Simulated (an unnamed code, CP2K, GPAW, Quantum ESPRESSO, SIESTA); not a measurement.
**Code comparison for TaF3 (P1, 4 atoms in the cell)**

Self-consistent single point, at a second geometry (lattice scaled by 0.98). First geometry:

```yaml
crystal:
  lattice:
    - [4.16665, 0.00000, 0.00000]
    - [0.00000, 4.16665, 0.00000]
    - [0.00000, 0.00000, 4.16665]
  atoms:
    - { symbol: Ta, position: [0.99773, 0.00449, 0.00359], spin: 1.0 }
    - { symbol: F, position: [0.99519, 0.50058, 0.99374] }
    - { symbol: F, position: [0.49985, 0.99635, 0.00544] }
    - { symbol: F, position: [0.00723, 0.99857, 0.49723] }
```
(The spins are starting values, not results.)

Shared settings, as the unnamed code writes them: kpoints.mp_grid.grid = 4 4 4; scf.occupations.method = gaussian; scf.occupations.width = 0.0073 Ry. Potentials and cutoffs stand in the table.

```json
[
 {"code": "SIESTA", "model": "LDA PW92, numerical atomic orbitals DZP, PseudoDojo LDA standard norm-conserving potentials (rewritten from UPF to PSML)", "ΔF from the first geometry (meV/atom)": "-78.8", "pressure (GPa)": "-6.97", "largest force (eV/Å)": "0.896", "size of the net moment (μB/atom)": "0.00", "cutoff": "grid 400 Ry"},
 {"code": "Quantum ESPRESSO", "model": "LDA (PZ), GBRV 1.5 ultrasoft (LDA) pseudopotentials", "ΔF from the first geometry (meV/atom)": "-48.2", "pressure (GPa)": "-5.12", "largest force (eV/Å)": "0.826", "size of the net moment (μB/atom)": "0.00", "cutoff": "40 Ry"},
 {"code": "CP2K", "model": "LDA (Pade form), GPW, DZVP-MOLOPT-SR-GTH basis, GTH-PADE potentials (GTH_POTENTIALS)", "ΔF from the first geometry (meV/atom)": "-103.4", "pressure (GPa)": "-13.57", "largest force (eV/Å)": "–", "size of the net moment (μB/atom)": "0.40", "cutoff": "grid 550 Ry"},
 {"code": "unnamed code", "model": "LDA (PW92), PAW files made with PBE", "ΔF from the first geometry (meV/atom)": "-49.5", "pressure (GPa)": "-4.97", "largest force (eV/Å)": "0.804", "size of the net moment (μB/atom)": "0.00", "cutoff": "30.9 Ry"},
 {"code": "GPAW", "model": "LDA (Perdew-Wang 92), GPAW PAW datasets LDA (gpaw-data 1.0.1)", "ΔF from the first geometry (meV/atom)": "-39.0", "pressure (GPa)": "–", "largest force (eV/Å)": "0.681", "size of the net moment (μB/atom)": "0.40", "cutoff": "900 eV"}
]
```

Size of the force on each atom (eV/Å): Sizes of forces hide their directions.

| code | Ta1 | F2 | F3 | F4 |
|---|---|---|---|---|
| SIESTA | 0.896 | 0.327 | 0.214 | 0.515 |
| Quantum ESPRESSO | 0.826 | 0.318 | 0.208 | 0.499 |
| unnamed code | 0.804 | 0.309 | 0.204 | 0.482 |
| GPAW | 0.681 | 0.269 | 0.167 | 0.433 |

A dash marks a value that a program does not give, or that is left out as unsure.

The net moments differ, which can mean other magnetic states; other values may part for that reason too.

On the unnamed code's run: spin-orbit coupling is off. The starting moments vanished: the run ended non-magnetic. The program warned that a starting moment was not kept.

The spread over the programs that give each value: ΔF from the first geometry within 64.4 meV/atom; pressure within 8.60 GPa; largest force within 0.215 eV/Å; size of the net moment within 0.40 μB/atom.

SIESTA and CP2K use small atom-centred bases, whose incompleteness enters pressures, forces and empty levels differently from a plane-wave cutoff. The unnamed code's pressure is given at a fixed set of plane waves, as the other plane-wave codes print theirs; with its correction for the finite basis it is -4.50 GPa (the shift of 0.46 GPa shows how far the cutoff is from converged). The pressure of GPAW is left out: its cutoff lies under the one at which its stress was checked. The same LDA comes in different parametrisations, which differ slightly. In the pressure, SIESTA (by 1.93) and CP2K (by 8.53) lie more than 1 GPa from the median of the plane-wave programs. In the force vectors, SIESTA (by 0.093) and GPAW (by 0.125) lie more than 0.08 eV/Å from the median of the plane-wave programs.

The shared mesh is coarse (it stands for a supercell whose shortest vector is 16 Å), so the values are not converged in it.

The starting cell comes from a database of computed structures (which also holds hypothetical and non-ambient phases and stackings), without a prior relaxation at this level. Its atoms were displaced at random from the sites of space group no. 221. For this run, on top of that: lattice scaled by 0.98.

Keys are those of the unnamed code.
